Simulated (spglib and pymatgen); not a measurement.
Simulated powder pattern, Cu Kα, λ = 1.54184 Å (kinematic, ideal powder, no thermal factors, no anomalous dispersion; the 14 strongest lines at most, above 1 %, up to 2θ = 90°):

```csv
2θ (°),I/Imax (%)
36.54,35
40.17,36
42.72,100
46.73,45
49.00,29
49.75,6.5
55.42,23
68.22,6.1
70.63,9.6
73.00,28
74.76,11
79.38,6.4
86.76,23
88.45,7.6
```

Question: To which candidate does the pattern belong?
(A) La2InNi2, Pbam (No. 55), a = 7.5342 Å, b = 15.4026 Å, c = 3.8916 Å, α = β = γ = 90.00°
(B) In2(Ni7P2)3, Fm-3m (No. 225), a = b = c = 10.9973 Å, α = β = γ = 90.00°
(C) K6InP3, P1 (No. 1), a = 8.9232 Å, b = 8.9368 Å, c = 9.9129 Å, α = 81.74°, β = 72.71°, γ = 60.33°
(D) Y2Ni12P7, P-6 (No. 174), a = b = 9.0189 Å, c = 3.6705 Å, α = β = 90.00°, γ = 120.00°

Answer: B, In2(Ni7P2)3, Fm-3m (No. 225), a = b = c = 10.9973 Å, α = β = γ = 90.00°

Other candidates: Y2Ni12P7, DFT-relaxed, Materials Project mp-1191078; La2InNi2, DFT-relaxed, Materials Project mp-1106017; K6InP3, DFT-relaxed, Materials Project mp-1224505.

The structure is the DFT-relaxed one (GGA, GGA+U or r2SCAN) of Materials Project entry mp-21683. (spglib and pymatgen; tolerance 0.01 Å.)
